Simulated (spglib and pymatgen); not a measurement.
```cif
data_Ca3F18Mn3
_chemical_formula_sum 'Ca3 Mn3 F18'
_space_group_name_H-M_alt 'R-3 :H'
_space_group_IT_number 148
_space_group_name_Hall '-R 3'
_cell_length_a 5.24119
_cell_length_b 5.24119
_cell_length_c 14.02314
_cell_angle_alpha 90.000
_cell_angle_beta 90.000
_cell_angle_gamma 120.000
loop_
_atom_site_label
_atom_site_type_symbol
_atom_site_symmetry_multiplicity
_atom_site_Wyckoff_symbol
_atom_site_fract_x
_atom_site_fract_y
_atom_site_fract_z
_atom_site_occupancy
Ca1 Ca 3 b 0.00000 0.00000 0.50000 1
Mn1 Mn 3 a 0.00000 0.00000 0.00000 1
F1 F 18 f 0.00848 0.28594 0.07472 1
```

Problem. What layers does a cut along (100) meet, and what is the surface unit cell?

Solution. Surface mesh 5.241 Å × 14.023 Å, angle 90.0°, area 73.50 Å². The stacking repeats (up to a lateral shift) every 1.513 Å. Layers (atoms within 0.1 Å grouped), per mesh:

```csv
layer,height (Å),atoms,formal charge,gap to next (Å)
1,0.02,F2,-2,0.23
2,0.25,F2 Ca Mn,+4,0.23
3,0.49,F2,-2,1.04
```

With formal charges Ca +2, Mn +4, F -1: the layers are charged, but a repeat unit that starts at layer 1 has no dipole, Tasker type II (non-polar for that cut).

Structure: Materials Project mp-1387972, relaxed with DFT. Analysis: spglib and pymatgen, 0.01 Å.
